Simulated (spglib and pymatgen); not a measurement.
```
Rb2O3
1.0
   -4.69158     4.69158     4.69158
    4.69158    -4.69158     4.69158
    4.69158     4.69158    -4.69158
Rb O
8 12
Direct
  0.50000   0.00000   0.10234
  0.00000   0.60234   0.50000
  0.39766   0.39766   0.39766
  0.60234   0.50000   0.00000
  0.00000   0.10234   0.50000
  0.50000   0.00000   0.60234
  0.10234   0.50000   0.00000
  0.89766   0.89766   0.89766
  0.55003   0.75000   0.30003
  0.25000   0.05003   0.80003
  0.94997   0.25000   0.19997
  0.75000   0.44997   0.69997
  0.30003   0.55003   0.75000
  0.80003   0.25000   0.05003
  0.19997   0.94997   0.25000
  0.69997   0.75000   0.44997
  0.75000   0.30003   0.55003
  0.05003   0.80003   0.25000
  0.25000   0.19997   0.94997
  0.44997   0.69997   0.75000
```

Q: Give the reciprocal lattice vectors (with 2π) and the volume of the Brillouin zone.

A: rows in 1/Å:
```
0.0000  0.6696  0.6696
0.6696  0.0000  0.6696
0.6696  0.6696  0.0000
```

Zone volume 0.6005 Å⁻³.

Q: Reduce the Γ-centred 5×5×5 Monkhorst–Pack mesh by symmetry and time reversal: how many points are left?

A: 10 of 125.

Structure: Materials Project mp-2571, relaxed with DFT. Analysis: spglib and pymatgen, 0.01 Å.
